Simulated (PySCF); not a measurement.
Computed IR spectrum (relative IR intensity) of a molecule GeH8N2Si. Coordinates come from a PBE-D3(BJ)/def2-SVP optimisation. One conformer was computed; it need not be the lowest. Method: PBE-D3(BJ)/def2-SVP run with PySCF. Frequencies are harmonic and unscaled.

Lines under 2 % of the strongest are left out, and lines within 2 cm⁻¹ are merged.

ν (cm⁻¹): 295 (m), 367 (s), 408 (m), 525 (vw), 570 (w), 610 (m), 648 (m), 740 (m), 799 (s), 813 (s), 836 (s), 855 (m), 864 (m), 908 (w), 932 (vs), 942 (m), 1143 (s), 1485 (m), 2047 (s), 2068 (s), 2104 (w), 2119 (vs), 2131 (s), 3492 (w), 3499 (w), 3593 (w) (against the strongest line: vs over 80 %, s over 45 %, m over 15 %, w over 4 %, vw less)

Problem. Which structure fits?
A. [NH2][GeH]([NH2])[SiH3]
B. N[SiH2][NH][GeH3]
C. N[SiH](N)[GeH3]
D. [NH2][GeH2][NH][SiH3]

Solution. B, N[SiH2][NH][GeH3]
